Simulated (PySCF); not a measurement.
Gas-phase reaction: 2 InBr + 4 ClF = 2 InCl₂ + 2 F₂ + Br₂

Energies from PySCF (xtb for GFN2), thermal terms from the rigid-rotor harmonic-oscillator model, ideal gas at 1 bar. † marks an energy on the PBE0/def2-TZVP geometry and frequencies; other levels use their own. CCSD(T) freezes the core. Open shells (unrestricted): InCl₂ (multiplicity 2); the rest are closed-shell singlets. GFN2 has no spin-polarisation term. In: scalar-relativistic def2 core potential, no spin-orbit coupling. Br: all electrons, no relativistic terms. InCl₂: computed as isolated molecules; such fragments, hydroxides, amides, oligomers or adducts are transient or little studied in the gas. CCSD(T) isn't extrapolated to the basis-set limit.

| level | ΔH°(298 K), kJ |
|---|---|
| CCSD(T)/def2-SVP† | -11 |
| CCSD(T)/def2-TZVPP† | 51 |
| GFN2-xTB | 120 |
| HF/def2-TZVP† | 20 |
| M06-2X/def2-TZVP† | ? |
| PBE0/def2-SVP† | -26 |
| PBE0/def2-TZVP | 46 |
| LDA/def2-TZVP† | ? |
| ωB97M-V/def2-TZVP† | ? |
| ωB97X-V/def2-TZVP† | ? |

### Question
Complete the blanks.

### Answer

- M06-2X/def2-TZVP†, ΔH°(298 K), kJ: 49
- LDA/def2-TZVP†, ΔH°(298 K), kJ: 71
- ωB97M-V/def2-TZVP†, ΔH°(298 K), kJ: 63
- ωB97X-V/def2-TZVP†, ΔH°(298 K), kJ: 49
